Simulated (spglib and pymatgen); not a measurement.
A powder of W$_{2}$SeS$_{3}$ is trigonal.

Simulated powder pattern, Mo Kα, λ = 0.71073 Å (kinematic, ideal powder, no thermal factors, no anomalous dispersion; the 18 strongest lines at most, above 1 %, up to 2θ = 45°):

```csv
2θ (°),I/Imax (%)
2.31,81
3.47,16
5.79,100
6.94,21
14.67,21
15.07,21
15.78,16
16.78,10
17.37,64
21.09,38
21.95,11
25.54,18
26.21,15
31.06,12
31.78,11
33.36,9.8
35.67,12
40.63,11
```

Question: Index the lines and give the lattice centring and cell parameters.

Answer: Centring P, a = b = 3.215 Å, c = 35.207 Å, α = β = 90.00°, γ = 120.00°. Lines: 2.31° (0002), 3.47° (0003), 5.79° (0005), 6.94° (0006), 14.67° (1 0 -1 0), 15.07° (1 0 -1 3)+(0 1 -1 3), 15.78° (1 0 -1 5)+(0 1 -1 5), 16.78° (0 1 -1 7)+(1 0 -1 7), 17.37° (1 0 -1 8)+(0 1 -1 8), 21.09° (0 1 -1 13)+(1 0 -1 13), 21.95° (1 0 -1 14)+(0 1 -1 14), 25.54° (1 1 -2 0), 26.21° (1 1 -2 5), 31.06° (0 2 -2 8)+(2 0 -2 8), 31.78° (1 1 -2 16)+(1 0 -1 24), 33.36° (2 0 -2 13)+(0 2 -2 13), 35.67° (1 1 -2 21), 40.63° (2 1 -3 8)+(1 2 -3 8). The structure behind the pattern has space group P3m1 (No. 156); the lines alone need not fix it.

Coordinates from mp-1028558 of the Materials Project (computed, not measured). Analysis: spglib and pymatgen, 0.01 Å.
